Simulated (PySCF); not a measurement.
Gas-phase reaction: 2 NH3 + 2 B = HBNH + H2BNH2

Method: PySCF energies (xtb for GFN2) plus ideal-gas RRHO corrections (1 bar). † marks an energy on the PBE0/def2-TZVP geometry and frequencies; other levels use their own. 6-31G* has spherical d functions here. Open shells (unrestricted): B (multiplicity 2, electronic degeneracy 6); the rest are closed-shell singlets. GFN2 has no spin-polarisation term. Spin-orbit splitting is ignored; it lowers the true energy and changes the entropy of B. B3LYP is the form with VWN-RPA correlation. HBNH, H2BNH2: computed as isolated molecules; such fragments, hydroxides, amides, oligomers or adducts are transient or little studied in the gas. The harmonic model lacks anharmonicity and excited electronic states, which grow with temperature; levels with a mode under 35 cm⁻¹ are left out.

ΔH° and ΔS° at 298 K: B3LYP/6-31G* -1145 kJ, -254 J/K; BLYP/def2-TZVP† -1114 kJ, -254 J/K; GFN2-xTB -1651 kJ, -251 J/K.

Question: With the heat capacities included, give log10 K (1 bar) at 500, 1200, 1800, 2000, 2500 K from B3LYP/6-31G*, BLYP/def2-TZVP†, GFN2-xTB.

Answer: 
| T (K) | B3LYP/6-31G* | BLYP/def2-TZVP† | GFN2-xTB |
|---|---|---|---|
| 500 | 106.3 | 103.1 | 159.3 |
| 1200 | 36.6 | 35.2 | 58.8 |
| 1800 | 20.1 | 19.2 | 35.0 |
| 2000 | 16.8 | 16.0 | 30.3 |
| 2500 | 11.0 | 10.3 | 21.7 |
